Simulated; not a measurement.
Planning a run of the program on SnSe2 (P-3m1). The input:

```yaml
crystal:
  lattice:
    - [3.811, 0.0, 0.0]
    - [-1.9055, 3.3004228138, 0.0]
    - [0.0, 0.0, 6.136]
  atoms:
    - { symbol: Sn, position: [0.0, 0.0, 0.0] }
    - { symbol: Se, position: [0.3333333333, 0.6666666667, 0.2614399677] }
    - { symbol: Se, position: [0.6666666667, 0.3333333333, 0.7385600323] }
kpoints:
  mp_grid: { grid: [6, 6, 4] }
hamiltonian:
  xc: pbe
  pseudopotentials: { kind: paw, paw: { folder: soft_1 } }
scf:
  occupations: { method: fixed }
gw:
  n_empty_bands: 125
  ecut_chi: 150
  qp_bands: [v1, c1]
  qp_kpoints: []
  bse:
    transition_bands: [v6, c5]
    qp_source: scissors
    spin: singlet
    broadening: 0.15
    e_max: 11
    de: 0.1
    n_excitons: 12
    scissors: 0.582
```

```sh
dft run input.yaml --threads 3 --pin off --max-ram 92160MiB --backend cuda --events-out ev --progress --plain --runs-dir out --devices 1 --max-vram 13GiB
```

How long will it take on 1 × NVIDIA H100 80GB HBM3 (shared by 6 runs) with 3 threads of AMD EPYC 7R13 (Zen 3), shared host, and how much memory?

It took 25 s; on shared hardware allow 12 s to 49 s. Peak host memory was 1.7 GiB. The sizes that set the cost: 1485 plane waves a state, 24 irreducible k points, 148 bands summed, 313 plane waves in the screening, 4320 rows in the electron-hole matrix and 8 SCF cycles.

The kernel grows as the square of the matrix size, and full diagonalisation as its cube.

[Paths, hosts, dates, memory and timing lines, banners, echoed tables and standing remarks are left out of the program output.]

[Logs are printed without paths, hosts, clocks, repeated set-up lines and the standing remarks that a program may print on its own settings, such as how far it seeks lower states.]

[Runs of the session that timed out or met a known fault of the program may be left out.]

[Cells called generated may have been cut or substituted from an entry of the Crystallography Open Database or the Materials Project.]

[Hosts, paths, dates, database ids (printed as entryN), source tags and the programs' standing remarks are cut or masked in the printed files.]
